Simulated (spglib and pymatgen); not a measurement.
## SrB6: a form to analyse

Space group Pm-3m (No. 221); a = b = c = 4.190 Å, α = β = γ = 90.00°

```
atom  site  symmetry       x       y       z
----  ----  --------  ------  ------  ------
Sr      1a      m-3m  0.0000  0.0000  0.0000
B       6f      4m.m  0.2031  0.5000  0.5000
```

Q: Which reflections appear in the electron diffraction pattern down [210]?

A: one of each Friedel pair, out to 0.95 1/Å (kinematic intensities, thin crystal, no double diffraction; above 0.5 % of the strongest):

```tsv
hkl	g (1/Å)	d (Å)	I (%)
002	0.477	2.095	100
1 -2 0	0.534	1.874	34
1 -2 1	0.585	1.711	2.1
1 -2 -1	0.585	1.711	2.1
1 -2 2	0.716	1.397	57
1 -2 -2	0.716	1.397	57
003	0.716	1.397	1.0
1 -2 3	0.893	1.120	6.7
1 -2 -3	0.893	1.120	6.7
004	0.955	1.048	29
```

Structure: Materials Project mp-242, relaxed with DFT. By spglib and pymatgen, symprec 0.01 Å.
